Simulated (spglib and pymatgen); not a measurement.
The cell below is in an arbitrary setting: basis, origin, orientation and order of atoms are not standard.

```yaml
crystal:
  lattice:
    - [-7.32073, -2.66984, 10.50543]
    - [4.78318, 0.09220, -11.57460]
    - [4.33077, -10.49030, 1.70612]
  atoms:
    - { symbol: Cu, position: [0.07911, 0.21557, 0.41106] }
    - { symbol: Cu, position: [0.02921, 0.23667, 0.96096] }
    - { symbol: Cu, position: [0.86651, 0.81627, 0.12366] }
    - { symbol: Cu, position: [0.61751, 0.95227, 0.87266] }
    - { symbol: Cu, position: [0.40491, 0.04137, 0.08526] }
    - { symbol: Cu, position: [0.45481, 0.16227, 0.53536] }
    - { symbol: Cu, position: [0.07911, 0.72717, 0.91106] }
    - { symbol: Cu, position: [0.27791, 0.10237, 0.21226] }
    - { symbol: Cu, position: [0.86651, 0.70127, 0.62366] }
    - { symbol: Cu, position: [0.45481, 0.53187, 0.03536] }
    - { symbol: Cu, position: [0.20611, 0.66617, 0.78406] }
    - { symbol: Cu, position: [0.02921, 0.60627, 0.46096] }
    - { symbol: Cu, position: [0.40491, 0.55297, 0.58526] }
    - { symbol: Cu, position: [0.61751, 0.06727, 0.37266] }
    - { symbol: Cu, position: [0.27791, 0.23797, 0.71226] }
    - { symbol: Cu, position: [0.20611, 0.53057, 0.28406] }
    - { symbol: Ho, position: [0.90791, 0.34267, 0.08226] }
    - { symbol: Ho, position: [0.90791, 0.25767, 0.58226] }
    - { symbol: Ho, position: [0.57611, 0.42587, 0.91406] }
    - { symbol: Ho, position: [0.57611, 0.51087, 0.41406] }
    - { symbol: Mn, position: [0.70591, 0.37007, 0.28426] }
    - { symbol: Mn, position: [0.70591, 0.82627, 0.78426] }
    - { symbol: Mn, position: [0.77811, 0.39847, 0.71206] }
    - { symbol: Mn, position: [0.77811, 0.94227, 0.21206] }
    - { symbol: P, position: [0.07691, 0.09817, 0.91326] }
    - { symbol: P, position: [0.07691, 0.84017, 0.41326] }
    - { symbol: P, position: [0.58611, 0.84547, 0.40406] }
    - { symbol: P, position: [0.23421, 0.50047, 0.75596] }
    - { symbol: P, position: [0.23421, 0.75247, 0.25596] }
    - { symbol: P, position: [0.40711, 0.92837, 0.58306] }
    - { symbol: P, position: [0.40711, 0.67037, 0.08306] }
    - { symbol: P, position: [0.89791, 0.92307, 0.59226] }
    - { symbol: P, position: [0.58611, 0.11127, 0.90406] }
    - { symbol: P, position: [0.24981, 0.01607, 0.74036] }
    - { symbol: P, position: [0.24981, 0.26807, 0.24036] }
    - { symbol: P, position: [0.89791, 0.65727, 0.09226] }
```

### Question
Find the space group, the conventional cell and the occupied Wyckoff positions.

### Answer
Orthorhombic, point group mmm, Pearson symbol oP36; the primitive cell holds 36 atoms. Sites, in one of the equivalent choices of origin:

Space group Pnma (No. 62); a = 12.524 Å, b = 3.772 Å, c = 10.839 Å, α = β = γ = 90.00°

```
atom  site  symmetry       x       y       z
----  ----  --------  ------  ------  ------
Ho      4c       .m.  0.2075  0.7500  0.4159
Mn      4c       .m.  0.0219  0.2500  0.7861
Cu      4c       .m.  0.0058  0.2500  0.4129
Cu      4c       .m.  0.0652  0.2500  0.0372
Cu      4c       .m.  0.1925  0.7500  0.1255
Cu      4c       .m.  0.3178  0.2500  0.2141
P       4c       .m.  0.1171  0.2500  0.5941
P       4c       .m.  0.1240  0.2500  0.2422
P       4c       .m.  0.3790  0.2500  0.4151
```

The structure is the DFT-relaxed one (GGA, GGA+U or r2SCAN) of Materials Project entry mp-1195405. Worked out with spglib and pymatgen to 0.01 Å.
